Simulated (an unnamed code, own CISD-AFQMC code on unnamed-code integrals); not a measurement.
CS, SMILES `[C-]#[S+]` (excited triplet) (charge 0, multiplicity 3). This triplet is an excited state, 2.98 eV above the relaxed singlet at the level frozen-core full CI/6-31g // B3LYP-D3(BJ)/def2-TZVP (unnamed code).

Z-matrix (Å, degrees):
```
C
S 1 1.5679
```
Charge 0, spin multiplicity 3.

Frozen-core correlation energies in cc-pVDZ at a geometry from B3LYP-D3(BJ)/def2-TZVP, on an HF energy of -435.24659 Ha (<S^2> = 2.41). Wave-function levels are from the unnamed code, the walk from an own CISD-AFQMC code on the unnamed code integrals (time step 0.005/Ha, trial state from CCSD amplitudes, largest double 0.14).

| level | correlation energy (mHa) |
|---|---|
| MP2 | -181.8 |
| CCSD | -220.9 |
| CCSD(T) | -230.5 |
| CCSDTQ | -233.5 |

Q: What correlation energy does phaseless AFQMC give, and where does it lie among these levels?

A: -231.8 ± 0.4 mHa (one standard error). AFQMC minus each level: MP2 -50.0 mHa, CCSD -10.9 mHa, CCSD(T) -1.3 mHa, CCSDTQ +1.8 mHa. The trial state is poor here (a large double or spin contamination), so the constraint can bias the walk beyond its error bar.
